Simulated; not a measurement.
# SnGe2 (model cell, started as cuprite): following an unstable mode, part 2 of 3

Wanted: the energy along a soft mode of SnGe2 (model cell, started as cuprite) and the structure at the end.

DFT PBEsol, scalar-relativistic, plane waves, PAW.

So far, highest frequency on the path or at a solved wavevector (cm⁻¹): step 2 (phonons on a q mesh) 259. Also lowest frequency on the path (cm⁻¹): step 2 -125.

The structure was built from a prototype and need not be the compound's stable phase.

**5. Energy along the mode, all amplitudes (two of the runs are shown above)**

An imaginary frequency means negative curvature, so the energy should fall and then rise again as anharmonic terms take over.

This step gave:

```
depth at the lowest point sampled  : 319.9 meV/atom
largest atomic shift at that point : 0.6 Å
```

Table of energy from the parent by largest atomic shift:

| largest atomic shift (Å) | energy from the parent (meV/atom) |
| --- | --- |
| 0.000 | 0 |
| 0.040 | -1.80 |
| 0.080 | -7.26 |
| 0.140 | -22.5 |
| 0.220 | -55.6 |
| 0.320 | -114 |
| 0.450 | -206 |
| 0.600 | -320 |

Displacement at unit largest shift by atom:

```csv
atom,x (Å),y (Å),z (Å),size
Sn1,0.174,0.174,-0.174,0.301
Sn2,-0.174,-0.174,0.174,0.301
Sn3,-0.174,-0.174,0.174,0.301
Sn4,0.174,0.174,-0.174,0.301
Ge5,0.366,0.366,-0.855,0.999
Ge6,-0.366,-0.366,0.855,0.999
Ge7,-0.122,-0.122,0.122,0.211
Ge8,0.122,0.122,-0.122,0.211
Ge9,0.855,0.366,-0.366,0.999
Ge10,-0.855,-0.366,0.366,0.999
Ge11,0.366,0.855,-0.366,0.999
Ge12,-0.366,-0.855,0.366,0.999
```

The lowest of the steps tried is the last one, at 0.6 Å, 320 meV/atom below the parent; the bottom of the well need not coincide with a step.

**6. Relaxing from the distorted cell**

Starting from the lowest point found, all atoms and the cell are let go, so that strain and other modes of the same symmetry can join in.

The input, input.yaml:

```yaml
crystal:
  lattice:
    - [5.9457589544, 5.9457589544, 0.0]
    - [5.9457589544, 0.0, 5.9457589544]
    - [5.9457589544, 0.0, -5.9457589544]
  atoms:
    - { symbol: Sn, position: [0.0175248914, 0.4912375543, 0.5087624457] }
    - { symbol: Sn, position: [-0.0175248914, 0.0087624457, 0.9912375543] }
    - { symbol: Sn, position: [0.4824751086, 0.2587624457, 0.7412375543] }
    - { symbol: Sn, position: [0.5175248914, 0.7412375543, 0.2587624457] }
    - { symbol: Ge, position: [0.2869840153, 0.0818501149, 0.9181498851] }
    - { symbol: Ge, position: [0.2130159847, 0.6681498851, 0.3318501149] }
    - { symbol: Ge, position: [0.7376682603, 0.1311658699, 0.8688341301] }
    - { symbol: Ge, position: [0.7623317397, 0.6188341301, 0.3811658699] }
    - { symbol: Ge, position: [0.2869840153, 0.6311658699, 0.9181498851] }
    - { symbol: Ge, position: [0.2130159847, 0.1188341301, 0.3318501149] }
    - { symbol: Ge, position: [0.8362997703, 0.0818501149, 0.3688341301] }
    - { symbol: Ge, position: [0.6637002297, 0.6681498851, 0.8811658699] }
kpoints:
  mp_grid: { grid: [6, 6, 6] }
hamiltonian:
  xc: pbesol
scf:
  occupations: { method: methfessel_paxton, width: 0.2 }
output:
  forces: true
  stress: true
  eigenvalues: true
  write_density: true
  write_potential: true
  elf: true
  volumetric_format: npy
relax:
  adjacent_minimum: "off"
  f_tol: 0.002
  max_steps: 120
  cell: { stress_tol: 0.03 }
```

Run with:

```console
> dft run input.yaml --threads 8 --pin off --max-ram 14336MiB --backend cpu --events-out ev --progress --plain --runs-dir out
```

Numbers of over 12 decimals in the logs are rounded to 6 here.

What it wrote:

```text
[...]
Crystal: 12 atoms, lattice volume = 420.390 Å³
Basis set: ecut = 420 eV, 8099 PW (Γ), exchange–correlation on 120×120×120 points (8 copies of the dense FFT grid, shifted against one another)
Bands: 101, of which v1, the nominal top of the filled ones, is band 84 counted from 1 (83 counted from 0)
Symmetry: 12 space group operations
[...]
k-points: 32 of 216
[...]
SCF iter   1: F=—  HF=-57816.942962 eV  |F-HF|=—  |Δ(HF+E_count)|=         —  Δρ=2.68e-3  dr2=6.68e-2  ethr=1.77e-3  ⟨swp⟩=6.2  Hψ=11735  notcnv=0
[...]
SCF iter   8: F=-57816.922293 eV  HF=-57816.922293 eV  |F-HF|=6.98e-10  |Δ(HF+E_count)|=   8.43e-9  S|Δr|=    0.00e0  Δρ=1.53e-6  dr2=1.54e-8  ethr=5.95e-11  ⟨swp⟩=14.9  Hψ=23294  notcnv=0
SCF 1 converged in 8 iterations: F = -57816.922293 eV  dr2 = 1.54e-8
[...]
relax step   1: F+E_penalty+E_count = -57816.92229262 eV  Δ(F+E_penalty+E_count) = +0.000e0 eV  max|allowed force component| = 1.230e0 eV/Å  Δτ_max = 0.0000 Å  P = -2.940 GPa  Ω = 420.390 Å³  (8 SCF iters, dr2 threshold 1.00e-7 eV, accepted)
Crystal: 12 atoms, lattice volume = 397.690 Å³
Basis set: ecut = 420 eV, 7799 PW (Γ), exchange–correlation on 120×120×120 points (8 copies of the dense FFT grid, shifted against one another)
[...]
SCF iter   7: F=-57819.036644 eV  HF=-57819.036644 eV  |F-HF|=2.53e-7  |Δ(HF+E_count)|=   4.52e-8  S|Δr|=    0.00e0  Δρ=5.99e-6  dr2=2.69e-7  ethr=7.14e-10  ⟨swp⟩=12.8  Hψ=24322  notcnv=0
SCF 2 converged in 7 iterations: F = -57819.036644 eV  dr2 = 2.69e-7
relax step   2: F+E_penalty+E_count = -57819.03664371 eV  Δ(F+E_penalty+E_count) = -2.114e0 eV  max|allowed force component| = 9.769e-1 eV/Å  Δτ_max = 0.1950 Å  P = -2.512 GPa  Ω = 397.690 Å³  energy of the carried Pulay correction = +2.857e-3 eV  (7 SCF iters, dr2 threshold 1.20e-6 eV, accepted)
Crystal: 12 atoms, lattice volume = 378.657 Å³
Basis set: ecut = 420 eV, 7391 PW (Γ), exchange–correlation on 120×120×120 points (8 copies of the dense FFT grid, shifted against one another)
[...]
SCF iter   7: F=-57820.367568 eV  HF=-57820.367568 eV  |F-HF|=3.12e-8  |Δ(HF+E_count)|=   4.72e-7  S|Δr|=    0.00e0  Δρ=7.44e-6  dr2=3.09e-7  ethr=7.14e-10  ⟨swp⟩=12.7  Hψ=24054  notcnv=0
SCF 3 converged in 7 iterations: F = -57820.367568 eV  dr2 = 3.09e-7
relax step   3: F+E_penalty+E_count = -57820.36756803 eV  Δ(F+E_penalty+E_count) = -1.331e0 eV  max|allowed force component| = 3.081e-1 eV/Å  Δτ_max = 0.1967 Å  P = -0.451 GPa  Ω = 378.657 Å³  energy of the carried Pulay correction = +5.378e-3 eV  (7 SCF iters, dr2 threshold 1.20e-6 eV, accepted)
[... from here on, the SCF cycles and remarks between the steps are left out ...]
relax step   4: F+E_penalty+E_count = -57820.80655500 eV  Δ(F+E_penalty+E_count) = -4.390e-1 eV  max|allowed force component| = 6.224e-1 eV/Å  Δτ_max = 0.1948 Å  P = +0.077 GPa  Ω = 366.461 Å³  energy of the carried Pulay correction = +7.058e-3 eV  (7 SCF iters, dr2 threshold 1.20e-6 eV, accepted)
relax step   5: F+E_penalty+E_count = -57821.29931904 eV  Δ(F+E_penalty+E_count) = -4.928e-1 eV  max|allowed force component| = 7.933e-1 eV/Å  Δτ_max = 0.1948 Å  P = -0.667 GPa  Ω = 360.251 Å³  energy of the carried Pulay correction = +7.934e-3 eV  (6 SCF iters, dr2 threshold 1.20e-6 eV, accepted)
relax step   6: F+E_penalty+E_count = -57821.87925466 eV  Δ(F+E_penalty+E_count) = -5.799e-1 eV  max|allowed force component| = 7.137e-1 eV/Å  Δτ_max = 0.1948 Å  P = -0.995 GPa  Ω = 352.205 Å³  energy of the carried Pulay correction = +9.090e-3 eV  (6 SCF iters, dr2 threshold 1.20e-6 eV, accepted)
relax step   7: F+E_penalty+E_count = -57822.34321064 eV  Δ(F+E_penalty+E_count) = -4.640e-1 eV  max|allowed force component| = 2.099e-1 eV/Å  Δτ_max = 0.1949 Å  P = -0.987 GPa  Ω = 342.897 Å³  energy of the carried Pulay correction = +1.046e-2 eV  (6 SCF iters, dr2 threshold 1.20e-6 eV, accepted)
relax step   8: F+E_penalty+E_count = -57822.40583507 eV  Δ(F+E_penalty+E_count) = -6.262e-2 eV  max|allowed force component| = 8.131e-1 eV/Å  Δτ_max = 0.1535 Å  P = -0.393 GPa  Ω = 329.581 Å³  energy of the carried Pulay correction = +1.247e-2 eV  (6 SCF iters, dr2 threshold 1.20e-6 eV, accepted)
relax step   9: F+E_penalty+E_count = -57822.67449752 eV  Δ(F+E_penalty+E_count) = -2.687e-1 eV  max|allowed force component| = 5.193e-1 eV/Å  Δτ_max = 0.1230 Å  P = +1.025 GPa  Ω = 325.302 Å³  energy of the carried Pulay correction = +1.314e-2 eV  (7 SCF iters, dr2 threshold 1.20e-6 eV, accepted)
relax step  10: F+E_penalty+E_count = -57822.58740150 eV  Δ(F+E_penalty+E_count) = +8.710e-2 eV  max|allowed force component| = 7.152e-1 eV/Å  Δτ_max = 0.0833 Å  P = +2.003 GPa  Ω = 321.935 Å³  energy of the carried Pulay correction = +1.366e-2 eV  (6 SCF iters, dr2 threshold 1.20e-6 eV, rejected (line search))
relax step  11: F+E_penalty+E_count = -57822.76532790 eV  Δ(F+E_penalty+E_count) = -9.083e-2 eV  max|allowed force component| = 2.136e-1 eV/Å  Δτ_max = 0.0417 Å  P = +0.403 GPa  Ω = 329.722 Å³  energy of the carried Pulay correction = +1.245e-2 eV  (11 SCF iters, accepted)
relax step  12: F+E_penalty+E_count = -57822.83042265 eV  Δ(F+E_penalty+E_count) = -6.509e-2 eV  max|allowed force component| = 7.416e-2 eV/Å  Δτ_max = 0.0973 Å  P = +0.204 GPa  Ω = 333.406 Å³  energy of the carried Pulay correction = +1.189e-2 eV  (6 SCF iters, dr2 threshold 1.20e-6 eV, accepted)
relax step  13: F+E_penalty+E_count = -57822.89651827 eV  Δ(F+E_penalty+E_count) = -6.610e-2 eV  max|allowed force component| = 1.261e-1 eV/Å  Δτ_max = 0.1500 Å  P = +0.022 GPa  Ω = 336.167 Å³  energy of the carried Pulay correction = +1.147e-2 eV  (7 SCF iters, dr2 threshold 7.66e-7 eV, accepted)
relax step  14: F+E_penalty+E_count = -57823.01309486 eV  Δ(F+E_penalty+E_count) = -1.166e-1 eV  max|allowed force component| = 1.793e-1 eV/Å  Δτ_max = 0.1943 Å  P = -0.306 GPa  Ω = 336.843 Å³  energy of the carried Pulay correction = +1.136e-2 eV  (7 SCF iters, dr2 threshold 9.93e-7 eV, accepted)
relax step  15: F+E_penalty+E_count = -57823.12330600 eV  Δ(F+E_penalty+E_count) = -1.102e-1 eV  max|allowed force component| = 3.733e-1 eV/Å  Δτ_max = 0.1952 Å  P = -0.279 GPa  Ω = 333.723 Å³  energy of the carried Pulay correction = +1.184e-2 eV  (7 SCF iters, dr2 threshold 1.20e-6 eV, accepted)
relax step  16: F+E_penalty+E_count = -57823.18471236 eV  Δ(F+E_penalty+E_count) = -6.141e-2 eV  max|allowed force component| = 5.676e-1 eV/Å  Δτ_max = 0.1932 Å  P = +0.560 GPa  Ω = 326.024 Å³  energy of the carried Pulay correction = +1.302e-2 eV  (7 SCF iters, dr2 threshold 1.20e-6 eV, accepted)
relax step  17: F+E_penalty+E_count = -57823.48785879 eV  Δ(F+E_penalty+E_count) = -3.031e-1 eV  max|allowed force component| = 4.525e-1 eV/Å  Δτ_max = 0.1946 Å  P = +0.408 GPa  Ω = 325.139 Å³  energy of the carried Pulay correction = +1.316e-2 eV  (7 SCF iters, dr2 threshold 1.20e-6 eV, accepted)
relax step  18: F+E_penalty+E_count = -57823.48042380 eV  Δ(F+E_penalty+E_count) = +7.435e-3 eV  max|allowed force component| = 2.774e-1 eV/Å  Δτ_max = 0.1911 Å  P = +0.753 GPa  Ω = 324.195 Å³  energy of the carried Pulay correction = +1.331e-2 eV  (7 SCF iters, dr2 threshold 1.20e-6 eV, rejected (line search))
relax step  19: F+E_penalty+E_count = -57823.61673015 eV  Δ(F+E_penalty+E_count) = -1.289e-1 eV  max|allowed force component| = 1.935e-1 eV/Å  Δτ_max = 0.0955 Å  P = +0.007 GPa  Ω = 327.707 Å³  energy of the carried Pulay correction = +1.276e-2 eV  (11 SCF iters, accepted)
relax step  20: F+E_penalty+E_count = -57823.64541265 eV  Δ(F+E_penalty+E_count) = -2.868e-2 eV  max|allowed force component| = 6.100e-2 eV/Å  Δτ_max = 0.0641 Å  P = +0.014 GPa  Ω = 328.242 Å³  energy of the carried Pulay correction = +1.268e-2 eV  (6 SCF iters, dr2 threshold 1.20e-6 eV, accepted)
relax step  21: F+E_penalty+E_count = -57823.63502378 eV  Δ(F+E_penalty+E_count) = +1.039e-2 eV  max|allowed force component| = 4.935e-2 eV/Å  Δτ_max = 0.0361 Å  P = +0.179 GPa  Ω = 330.641 Å³  energy of the carried Pulay correction = +1.231e-2 eV  (6 SCF iters, dr2 threshold 2.33e-7 eV, rejected (line search))
relax step  22: F+E_penalty+E_count = -57823.65011815 eV  Δ(F+E_penalty+E_count) = -4.706e-3 eV  max|allowed force component| = 3.386e-2 eV/Å  Δτ_max = 0.0206 Å  P = +0.023 GPa  Ω = 329.277 Å³  energy of the carried Pulay correction = +1.252e-2 eV  (10 SCF iters, accepted)
relax step  23: F+E_penalty+E_count = -57823.65258810 eV  Δ(F+E_penalty+E_count) = -2.470e-3 eV  max|allowed force component| = 1.677e-2 eV/Å  Δτ_max = 0.0326 Å  P = +0.013 GPa  Ω = 330.437 Å³  energy of the carried Pulay correction = +1.234e-2 eV  (6 SCF iters, dr2 threshold 7.17e-8 eV, accepted)
relax step  24: F+E_penalty+E_count = -57823.65309246 eV  Δ(F+E_penalty+E_count) = -5.044e-4 eV  max|allowed force component| = 5.014e-3 eV/Å  Δτ_max = 0.0170 Å  P = -0.007 GPa  Ω = 331.223 Å³  energy of the carried Pulay correction = +1.222e-2 eV  (6 SCF iters, dr2 threshold 1.76e-8 eV, accepted)
relax step  25: F+E_penalty+E_count = -57823.65314818 eV  Δ(F+E_penalty+E_count) = -5.572e-5 eV  max|allowed force component| = 4.979e-3 eV/Å  Δτ_max = 0.0189 Å  P = -0.010 GPa  Ω = 331.718 Å³  energy of the carried Pulay correction = +1.214e-2 eV  (7 SCF iters, dr2 threshold 1.57e-9 eV, accepted)
relax step  26: F+E_penalty+E_count = -57823.65321749 eV  Δ(F+E_penalty+E_count) = -6.932e-5 eV  max|allowed force component| = 1.928e-3 eV/Å  Δτ_max = 0.0041 Å  P = +0.005 GPa  Ω = 331.547 Å³  energy of the carried Pulay correction = +1.217e-2 eV  (6 SCF iters, dr2 threshold 1.55e-9 eV, accepted)
relax step  27: F+E_penalty+E_count = -57823.64312984 eV  Δ(F+E_penalty+E_count) = +1.009e-2 eV  max|allowed force component| = 2.113e-3 eV/Å  Δτ_max = 0.0000 Å  P = -0.003 GPa  Ω = 331.547 Å³  stress off target by 4.62e-3 GPa  SCF on the basis re-selected at this cell (its energy is not comparable with the rows above)  (7 SCF iters)
relax step  28: F+E_penalty+E_count = -57823.64312772 eV  Δ(F+E_penalty+E_count) = +2.120e-6 eV  max|allowed force component| = 1.420e-3 eV/Å  Δτ_max = 0.0017 Å  P = -0.014 GPa  Ω = 331.547 Å³  (6 SCF iters, dr2 threshold 2.79e-10 eV, accepted)
[...]
SCF iter   7: F=-57823.643128 eV  HF=-57823.643128 eV  |F-HF|=2.18e-11  |Δ(HF+E_count)|=  1.02e-10  S|Δr|=    0.00e0  Δρ=6.72e-8  dr2=2.04e-11  ethr=1.00e-12  ⟨swp⟩=5.4  Hψ=14302  notcnv=0
SCF 29 converged in 7 iterations: F = -57823.643128 eV  dr2 = 2.04e-11
relax step  29: F+E_penalty+E_count = -57823.64312772 eV  Δ(F+E_penalty+E_count) = -7.276e-12 eV  max|allowed force component| = 1.420e-3 eV/Å  Δτ_max = 0.0000 Å  P = -0.014 GPa  Ω = 331.547 Å³  stress off target by 1.88e-2 GPa  SCF on the basis re-selected at this cell (its energy is not comparable with the rows above)  (7 SCF iters)
basis re-selected at this cell: Δ(F+E_penalty+E_count) = -7.276e-12 eV, ΔP = +0.000 GPa vs the last step (what re-selecting the basis moved, of the pressure what is left beyond the Pulay correction that the steps carried, after the strain that the cell walked since its last selection, with what the two solves' SCF thresholds leave and, on support functions, any second-order correction that the steps lacked; it is no  [...]
SCF converged after 7 iterations
[...]
Free energy (F): -57823.643128 eV
[...]
Internal energy: -57823.647343 eV  (E = F + TS)
E sigma→0 (E₀):  -57823.644181 eV
Entropy (-TS):   0.004215 eV (0.351 meV/atom)
Fermi energy:    7.550682 eV
[...]
--- Forces (eV/Å), atoms counted from 1 ---
  atom   1  Sn    -0.00141993    -0.00141993     0.00141993
  atom   2  Sn     0.00122399     0.00122399    -0.00122399
  atom   3  Sn     0.00141993     0.00141993    -0.00141993
  atom   4  Sn    -0.00122399    -0.00122399     0.00122399
  atom   5  Ge    -0.00039089    -0.00039089    -0.00107575
  atom   6  Ge     0.00039089     0.00039089     0.00107575
  atom   7  Ge    -0.00036764    -0.00036764     0.00036764
  atom   8  Ge     0.00036764     0.00036764    -0.00036764
  atom   9  Ge     0.00107575    -0.00039089     0.00039089
  atom  10  Ge    -0.00107575     0.00039089    -0.00039089
  atom  11  Ge    -0.00039089     0.00107575     0.00039089
  atom  12  Ge     0.00039089    -0.00107575    -0.00039089
  max |Σ_I F_I| component: 2.33e-17 eV/Å
--- Stress (GPa, compression-positive) ---
       -0.014423      -0.002177       0.002177
       -0.002177      -0.014423       0.002177
        0.002177       0.002177      -0.014423
  P = ⅓ Tr σ = -0.0144 GPa (-0.144 kbar)
--- Band table (eV; the first three rows and the last of 32) ---
  k-point 0: bands = [... 80 lower, 6.7976, 6.9154, 7.2606, 7.2606, 8.0537, 8.0537, 8.0932, 8.0932, ... 13 higher]
  k-point 1: bands = [... 80 lower, 6.2095, 7.1116, 7.2804, 7.5651, 7.9918, 8.0160, 8.3251, 8.6320, ... 13 higher]
  k-point 2: bands = [... 80 lower, 6.4519, 6.8994, 7.0039, 7.1885, 7.8772, 8.0943, 8.2255, 8.8287, ... 13 higher]
  k-point 31: bands = [... 80 lower, 6.1271, 6.7361, 6.7361, 8.0281, 8.0281, 8.3956, 8.4147, 8.4147, ... 13 higher]
--- Relaxed structure (27 steps of the walk, 24 accepted, 2 SCFs on fresh bases) ---
  F+E_penalty+E_count = -57823.64312772 eV   max|allowed force component| = 1.420e-3 eV/Å   (the final SCF, on the basis selected at the relaxed cell)
  cell:  # Å, volume = 331.5470 Å³
    - [5.619544, 5.619544, -0.246895]
    - [5.372649, -2.7755575615628914e-17, 5.372649]
    - [5.619544, 0.246895, -5.619544]
  atoms:
    - { symbol: Sn, position: [0.064900, 0.467550, 0.532450] }
    - { symbol: Sn, position: [0.053416, -0.026708, 1.026708] }
    - { symbol: Sn, position: [0.435100, 0.282450, 0.717550] }
    - { symbol: Sn, position: [0.446584, 0.776708, 0.223292] }
    - { symbol: Ge, position: [0.480549, 0.028493, 0.971507] }
    - { symbol: Ge, position: [0.019451, 0.721507, 0.278493] }
    - { symbol: Ge, position: [0.781523, 0.109239, 0.890761] }
    - { symbol: Ge, position: [0.718477, 0.640761, 0.359239] }
    - { symbol: Ge, position: [0.480549, 0.490958, 0.971507] }
    - { symbol: Ge, position: [0.019451, 0.259042, 0.278493] }
    - { symbol: Ge, position: [0.943014, 0.028493, 0.509042] }
    - { symbol: Ge, position: [0.556986, 0.721507, 0.740958] }
```

Run time: 12 min. Hardware: 8 threads of Arm Neoverse N1, shared host; peak memory 2.7 GiB; 1.6 h of CPU time.

The steps of the relaxation (22 of 29):

```
step  energy less that of the first step (eV)  largest force component (eV/Å)  pressure (GPa)  volume (Å³)
   1                                   0.0000                          1.2305           -2.94       420.39
   2                                  -2.1144                          0.9769           -2.51       397.69
   4                                  -3.8843                          0.6224            0.08       366.46
   5                                  -4.3770                          0.7933           -0.67       360.25
   6                                  -4.9570                          0.7137           -0.99       352.21
   8                                  -5.4835                          0.8131           -0.39       329.58
   9                                  -5.7522                          0.5193            1.02       325.30
  10                                  -5.6651                          0.7152            2.00       321.93
  12                                  -5.9081                          0.0742            0.20       333.41
  13                                  -5.9742                          0.1261            0.02       336.17
  14                                  -6.0908                          0.1793           -0.31       336.84
  16                                  -6.2624                          0.5676            0.56       326.02
  17                                  -6.5656                          0.4525            0.41       325.14
  18                                  -6.5581                          0.2774            0.75       324.20
  20                                  -6.7231                          0.0610            0.01       328.24
  21                                  -6.7127                          0.0493            0.18       330.64
  22                                  -6.7278                          0.0339            0.02       329.28
  24                                  -6.7308                          0.0050           -0.01       331.22
  25                                  -6.7309                          0.0050           -0.01       331.72
  26                                  -6.7309                          0.0019            0.01       331.55
  28                                  -6.7208                          0.0014           -0.01       331.55
 29*                                  -6.7208                          0.0014           -0.01       331.55
```

Relaxation steps marked * repeat the geometry before them on a plane-wave basis chosen anew for their cell, so energy and pressure can jump there. Other such steps can lie between the rows shown. Relaxation steps 10, 18, 21 were tried and not accepted.

Forces are held to the 12 operations that the run works with; a distortion that breaks them can't arise in this run.

```
conventional cell, symmetrised  before   after   change
                         a (Å)   8.409   7.598   -9.6 %
                         b (Å)   8.409   7.598   -9.6 %
                         c (Å)  20.597  19.894   -3.4 %
              volume (Å³/atom)   35.03   27.63  -21.1 %
```

The atoms that moved most (Å, as changes of fractional coordinates times the final cell):

```
atom      dx      dy      dz  length
 Ge5   1.101   1.101  -0.634   1.681
 Ge9   0.634   1.101  -1.101   1.681
 Ge6  -1.101  -1.101   0.634   1.681
Ge10  -0.634  -1.101   1.101   1.681
Ge11   1.101   0.634  -1.101   1.681
Ge12  -1.101  -0.634   1.101   1.681
 Sn4  -0.407  -0.407   0.407   0.706
 Sn2   0.407   0.407  -0.407   0.706
```

Final coordinates:

```xyz
12
Lattice="5.6195 5.6195 -0.2469 5.3726 0.0000 5.3726 5.6195 0.2469 -5.6195" Properties=species:S:1:pos:R:3 pbc="T T T"
Sn    5.8688    0.4962   -0.4962
Sn    5.9263    0.5537   -5.9263
Sn    7.9949    2.6222   -2.6222
Sn    7.9374    2.5647    2.8079
Ge    8.3130    2.9403   -5.4250
Ge    5.5507    0.1781    2.3066
Ge    9.9844    4.6117   -4.6117
Ge    9.4989    4.1262    1.2464
Ge   10.7976    2.9403   -2.9403
Ge    3.0661    0.1781   -0.1781
Ge    8.3130    5.4250   -2.9403
Ge   11.1703    3.3129   -0.4250
```

This step gave:

```
pressure        : -0.01442 GPa
volume per atom : 27.63 Å³
```

(Part 2 of 3 ends here.)

[Logs are printed without paths, hosts, clocks, repeated set-up lines and the standing remarks that a program may print on its own settings, such as how far it seeks lower states.]

[Hosts, paths, dates, database ids (printed as entryN), source tags and the programs' standing remarks are cut or masked in the printed files.]
